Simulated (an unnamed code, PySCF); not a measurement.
disilene cation (H4Si2), SMILES [SiH2]=[SiH2] (connectivity only; charge and spin as stated), charge +1, multiplicity 2. Atoms are numbered in the order given.

```xyz
6

Si    -1.1228    -0.0454     0.0109
Si     1.1150     0.0367    -0.0126
H     -1.9074     1.1894    -0.1270
H     -1.8118    -1.3342     0.1642
H      1.8995    -1.1981     0.1252
H      1.8039     1.3255    -0.1658
```
Charge +1, spin multiplicity 2.

Coordinates come from a TPSSh-D3(BJ)/def2-TZVP optimisation. The multiplicity is an assumed one; other spin states were not compared.

Two levels are set side by side: PBE-D3(BJ)/def2-TZVP (unnamed code) and TPSSh-D3(BJ)/def2-TZVP (PySCF). Each level has its own optimised geometry; the coordinates shown are those of the second. Frequencies come from the Hessian of PySCF at each geometry. Differences are taken from unrounded values.

```
quantity                            TPSSh-D3(BJ)  PBE-D3(BJ)  PBE-D3(BJ) minus TPSSh-D3(BJ)
----------------------------------  ------------  ----------  -----------------------------
mean bond length (Å)                       1.623       1.638                          0.014
bond Si1–Si2 (Å)                           2.239       2.253                          0.014
bond Si1–H3 (Å)                            1.469       1.484                          0.015
bond Si1–H4 (Å)                            1.469       1.484                          0.015
bond Si2–H5 (Å)                            1.469       1.484                          0.015
bond Si2–H6 (Å)                            1.469       1.484                          0.015
highest harmonic wavenumber (cm⁻¹)          2347        2264                            -83
mean harmonic wavenumber (cm⁻¹)             1154        1106                            -48
zero-point energy (kcal/mol)               19.80       18.98                          -0.82
```

GGA bonds tend to be longer and softer than those of functionals with exact exchange. Differences between two approximate levels are no errors against the true value.
